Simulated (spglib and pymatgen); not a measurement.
Ga$_{2}$Ge$_{4}$Pb$_{3}$O$_{14}$: one structure

Here is the system:

```
Ga2Ge4Pb3O14
1.0
    8.54164     0.00000     0.00000
   -4.27082     7.39728     0.00000
    0.00000     0.00000     5.01102
Ga Ge Pb O
2 4 3 14
Direct
  0.66667   0.33333   0.49515
  0.33333   0.66667   0.50485
  0.24541   0.00000   0.50000
  0.00000   0.24541   0.50000
  0.75459   0.75459   0.50000
  0.00000   0.00000   0.00000
  0.57914   0.00000   0.00000
  0.00000   0.57914   0.00000
  0.42086   0.42086   0.00000
  0.66667   0.33333   0.85260
  0.33333   0.66667   0.14740
  0.55282   0.71458   0.66515
  0.28542   0.83824   0.66515
  0.16176   0.44718   0.66515
  0.71458   0.55282   0.33485
  0.83824   0.28542   0.33485
  0.44718   0.16176   0.33485
  0.79239   0.90972   0.23264
  0.09028   0.88267   0.23264
  0.11733   0.20761   0.23264
  0.90972   0.79239   0.76736
  0.88267   0.09028   0.76736
  0.20761   0.11733   0.76736
```

Question: What is the symmetry of this crystal? Give space group, standard cell and sites.

Answer: Trigonal, point group 32, Pearson symbol hP23; the primitive cell holds 23 atoms. Sites, in one of the equivalent choices of origin:

Space group P321 (No. 150); a = 8.542 Å, b = 8.542 Å, c = 5.011 Å, α = 90.00°, β = 90.00°, γ = 120.00°

```csv
atom,site,symmetry,x,y,z
Ga,2d,3..,0.6667,0.3333,0.4951
Ge,3f,.2.,0.7546,0.7546,0.5000
Ge,1a,32.,0.0000,0.0000,0.0000
Pb,3e,.2.,0.0000,0.5791,0.0000
O,2d,3..,0.3333,0.6667,0.1474
O,6g,1,0.4472,0.1618,0.3348
O,6g,1,0.1173,0.2076,0.2326
```

The structure is the DFT-relaxed one (GGA, GGA+U or r2SCAN) of Materials Project entry mp-636461. By spglib and pymatgen, symprec 0.01 Å.
